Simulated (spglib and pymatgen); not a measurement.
**V2O5 structure problem**

V2O5: orthorhombic, a = 9.9843 Å, b = 3.5724 Å, c = 9.9715 Å, α = 90.00°, β = 90.00°, γ = 90.00°.

Task: Compute d for (-2 2 1) and (021) and their interplanar angle.

Result: d(-2 2 1) = 1.658 Å, d(021) = 1.758 Å, angle between normals 19.4°; both lie in the zone [0 1 -2].

Task: Give the spacings of the planes (3 -2 2) and (310) and the angle between them.

Result: d(3 -2 2) = 1.501 Å, d(310) = 2.435 Å, angle between normals 104.1°; both lie in the zone [-2 6 9].

Task: Give the spacings of the planes (-2 2 1) and (3 -1 2) and the angle between them.

Result: d(-2 2 1) = 1.658 Å, d(3 -1 2) = 2.188 Å, angle between normals 135.6°; both lie in the zone [5 7 -4].

Structure: Materials Project mp-25288, relaxed with DFT. Worked out with spglib and pymatgen to 0.01 Å.
